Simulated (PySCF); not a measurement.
Gas-phase reaction: 2 SiCl₃F ⇌ SiCl₂F₂ + 4 Cl + Si

Energies from PySCF, thermal terms from the rigid-rotor harmonic-oscillator model, ideal gas at 1 bar. † marks an energy on the PBE0/def2-TZVP geometry and frequencies; other levels use their own. MP2 freezes the core. 6-31G* has spherical d functions here. Open shells (unrestricted): Cl (multiplicity 2, electronic degeneracy 6), Si (multiplicity 3, electronic degeneracy 9); the rest are closed-shell singlets. Spin-orbit splitting is ignored; it lowers the true energy and changes the entropy of Cl, Si. B3LYP is the form with VWN-RPA correlation. MP2 isn't extrapolated to the basis-set limit; its ΔH°(298 K) is 1496.5 kJ in def2-SVP and 1634.1 kJ in def2-TZVPP. The harmonic model lacks anharmonicity and excited electronic states, which grow with temperature; levels with a mode under 35 cm⁻¹ are left out.

ΔH° and ΔS° at 298 K: B3LYP/6-31G* 1459 kJ, 501 J/K; B3LYP/def2-TZVP† 1517 kJ, 502 J/K; M06-2X/def2-TZVP† 1613 kJ, 502 J/K; MP2/def2-SVP† 1497 kJ, 502 J/K.

Q: With the heat capacities included, give log10 K (1 bar) at 500, 1000, 1200, 1600, 2000 K from B3LYP/6-31G*, B3LYP/def2-TZVP†, M06-2X/def2-TZVP†, MP2/def2-SVP†.

A: 
```
T (K)  B3LYP/6-31G*  B3LYP/def2-TZVP†  M06-2X/def2-TZVP†  MP2/def2-SVP†
-----  ------------  ----------------  -----------------  -------------
500          -126.2            -132.2             -142.3         -130.1
1000          -49.9             -52.9              -57.9          -51.8
1200          -37.2             -39.7              -43.9          -38.8
1600          -21.3             -23.2              -26.3          -22.5
2000          -11.8             -13.3              -15.8          -12.7
```
